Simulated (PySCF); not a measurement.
Gas-phase reaction: 2 TiCl₃OH + 2 ClO = 2 TiCl₄ + 2 O₂ + H₂

Computed with PySCF (xtb for GFN2) and rigid-rotor harmonic-oscillator thermochemistry at 1 bar. † marks an energy on the PBE0/def2-TZVP geometry and frequencies; other levels use their own. Open shells (unrestricted): ClO (multiplicity 2, electronic degeneracy 4), O₂ (multiplicity 3); the rest are closed-shell singlets. GFN2 has no spin-polarisation term. Spin-orbit splitting is ignored; it lowers the true energy and changes the entropy of ClO. B3LYP is the form with VWN-RPA correlation. TiCl₃OH: computed as isolated molecules; such fragments, hydroxides, amides, oligomers or adducts are transient or little studied in the gas. The harmonic model lacks anharmonicity and excited electronic states, which grow with temperature; levels with a mode under 35 cm⁻¹ are left out. Soft modes under 120 cm⁻¹ make the harmonic entropy rough for TiCl₃OH, TiCl₄. Warning, point group unlike the PBE0 one: TiCl₃OH (GFN2-xTB).

```
level               ΔE electronic, kJ  ΔH°(298 K), kJ  ΔS°(298 K), J/K  ΔG°(1600 K), kJ
------------------  -----------------  --------------  ---------------  ---------------
B3LYP/def2-TZVP†                   63              46               22               19
BLYP/def2-TZVP†                    56              39               22               12
GFN2-xTB                          496             477               72              366
M06-2X/def2-TZVP†                  69              53               22               26
LDA/def2-TZVP†                    107              90               22               63
ωB97M-V/def2-TZVP†                 76              59               22               32
```
ΔH° is lowest at BLYP/def2-TZVP† and highest at GFN2-xTB. No reference value is set beside these.
